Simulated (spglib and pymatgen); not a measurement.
This cell was written in a non-standard basis with a shifted origin.

```xyz
9
Lattice="3.5094 6.0785 0.0000 7.0189 0.0000 4.1835 3.5094 -6.0785 0.0000" Properties=species:S:1:pos:R:3 pbc="T T T"
Ag     4.8249    -4.2288     1.4007
Ag     8.3344    -1.1858     1.4007
Ag     3.9443     0.3319     1.4007
Dy     6.2744     0.3319     3.4925
Dy    10.6787    -2.2109     3.4925
Dy    10.6787     2.8748     3.4925
Si     9.2106     0.3319     3.4925
Si     5.7012     2.3581     1.4007
Si     5.7012    -1.6943     1.4007
```

Task: Determine the space group and list the independent atoms.

Result: Hexagonal, point group -6m2, Pearson symbol hP9; the primitive cell holds 9 atoms. Sites, in one of the equivalent choices of origin:

Space group P-62m (No. 189); a = b = 7.0189 Å, c = 4.1835 Å, α = β = 90.00°, γ = 120.00°

```
atom  site  symmetry       x       y       z
----  ----  --------  ------  ------  ------
Dy      3g       m2m  0.4183  0.4183  0.5000
Si      2c      -6..  0.3333  0.6667  0.0000
Si      1b      -62m  0.0000  0.0000  0.5000
Ag      3f       m2m  0.0000  0.2497  0.0000
```

Structure: Materials Project mp-1095130, relaxed with DFT. By spglib and pymatgen, symprec 0.01 Å.
